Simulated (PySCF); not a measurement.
Gas-phase reaction: 2 SiN + Si₂H₆ + 3 SiHF₂ → 2 SiF₃NH₂ + 5 SiH

Method: PySCF energies plus ideal-gas RRHO corrections (1 bar). † marks an energy on the PBE0/def2-TZVP geometry and frequencies; other levels use their own. Open shells (unrestricted): SiN (multiplicity 2), SiHF₂ (multiplicity 2), SiH (multiplicity 2, electronic degeneracy 4); the rest are closed-shell singlets. Spin-orbit splitting is ignored; it lowers the true energy and changes the entropy of SiH. SiHF₂, SiF₃NH₂: computed as isolated molecules; such fragments, hydroxides, amides, oligomers or adducts are transient or little studied in the gas. The harmonic model lacks anharmonicity and excited electronic states, which grow with temperature; levels with a mode under 35 cm⁻¹ are left out. Internal rotation in Si₂H₆, SiF₃NH₂ is treated as a harmonic vibration of one conformer, which makes the entropy rough.

ΔH° and ΔS° at 298 K: M06-2X/def2-TZVP† -67 kJ, 122 J/K; PBE/def2-TZVP† 55 kJ, 122 J/K; PBE0/def2-SVP† -61 kJ, 122 J/K; PBE0/def2-TZVP -31 kJ, 122 J/K; r2SCAN/def2-TZVP† 50 kJ, 122 J/K.

**Question.** With the heat capacities included, give log10 K (1 bar) at 800, 1200, 1400, 1800, 2000 K from M06-2X/def2-TZVP†, PBE/def2-TZVP†, PBE0/def2-SVP†, PBE0/def2-TZVP, r2SCAN/def2-TZVP†.

**Answer.** 
```tsv
T (K)	M06-2X/def2-TZVP†	PBE/def2-TZVP†	PBE0/def2-SVP†	PBE0/def2-TZVP	r2SCAN/def2-TZVP†
800	11.2	3.2	10.8	8.8	3.6
1200	9.8	4.6	9.6	8.3	4.8
1400	9.5	4.9	9.2	8.1	5.1
1800	8.9	5.4	8.7	7.8	5.5
2000	8.7	5.5	8.5	7.7	5.6
```
